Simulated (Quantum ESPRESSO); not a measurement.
# Quick settings and what they miss: CaC₂ (P1, 6 atoms in the cell)

Self-consistent single point.

```xyz
6
Lattice="3.8558 0.0000 0.0000 1.8399 3.5207 0.0000 0.4096 1.0016 7.1819" Properties=species:S:1:pos:R:3 pbc="T T T"
Ca     3.0405     4.2608     5.3499
Ca     3.1987     0.3713     1.8047
C      1.2696     1.4303     0.4111
C      4.8356     3.1379     6.7968
C      3.0758     2.5511     3.0813
C      2.8958     1.8155     4.1017
```

Method of the run: LDA (PZ), GBRV 1.5 ultrasoft (LDA) pseudopotentials (plane waves; Quantum ESPRESSO).

Base settings: ecutwfc = 40 Ry; ecutrho = 200 Ry; occupations = fixed; potentials = {Ca: ca_lda_v1.uspp.F.UPF, C: c_lda_v1.2.uspp.F.UPF}; K_POINTS = automatic 7 7 3 1 1 1; nbnd = 22; conv_thr = 1e-09 Ry; mixing_beta = 0.5.

Tight run (finer mesh or higher cutoff; not a proven limit): ecutwfc: 40 Ry → 56 Ry; ecutrho: 200 Ry → 280 Ry; conv_thr: 1e-09 Ry → 7.3e-11 Ry; K_POINTS: automatic 7 7 3 1 1 1 → automatic 10 10 5 1 1 1. It gave top of the valence band (on the code's own zero) 4.19 eV; gap on the k-point mesh 2.20 eV; pressure -5.24 GPa; largest force (vector length) 1.966 eV/Å.

Quick runs, as changes from the base:
- A: the base itself
- B: ecutwfc: 40 Ry → 24 Ry; ecutrho: 200 Ry → 120 Ry; K_POINTS: automatic 7 7 3 1 1 1 → automatic 3 3 3 1 1 1
- C: ecutwfc: 40 Ry → 20 Ry; ecutrho: 200 Ry → 100 Ry; K_POINTS: automatic 7 7 3 1 1 1 → automatic 4 4 4 1 1 1
- D: ecutwfc: 40 Ry → 24 Ry; ecutrho: 200 Ry → 120 Ry; occupations: fixed → smearing; nbnd: 22 → default; K_POINTS: automatic 7 7 3 1 1 1 → automatic 6 6 6 1 1 1; smearing: default → fd; degauss: default → 0.019992 Ry
- E: ecutwfc: 40 Ry → 32 Ry; ecutrho: 200 Ry → 160 Ry; K_POINTS: automatic 7 7 3 1 1 1 → automatic 6 6 6 1 1 1

Energies are extrapolated to zero smearing width, which holds to low order in the width alone (under cold and Methfessel-Paxton smearing the free energy itself is taken).

Dashes: time of B, C, under 30 s.

Gaps are read on each run's own mesh, which may miss the band edges.

The count of work is k-points × plane waves × bands × iterations; it is no time. Core times come from one kind of shared machine and are given to one figure; runs under 30 s give none.

The starting cell comes from a database of computed structures (which also holds hypothetical and non-ambient phases and stackings), without a prior relaxation at this level. Its atoms were displaced at random from the sites of space group no. 2. In the base run, with a pressure of about -5 GPa the cell is away from its equilibrium volume at this level. In the base run, forces exceed 1 eV/Å. The shifted mesh does not hold Γ, so a gap read on it misses any band edge there.

```csv
run,energy less tight (meV/atom),pressure less tight (GPa),largest miss in a force vector (eV/Å),gap on the mesh less tight (eV),count of work / tight,core time / tight (rough)
A,3.8,-0.14,0.003,-0.020,0.16,0.2
B,19.8,-1.42,0.086,-0.005,0.014,–
C,137.6,-8.19,0.182,0.141,0.025,–
D,24.0,-1.37,0.054,0.047,0.11,0.1
E,7.5,-0.03,0.009,0.042,0.17,0.2
```

Among the runs at the tight run's level, the energy misses run from 3.8 to 137.6 meV/atom.

Left out of this page: 1 run of the series outside the window shown, repeating another row's setting, or not comparable.
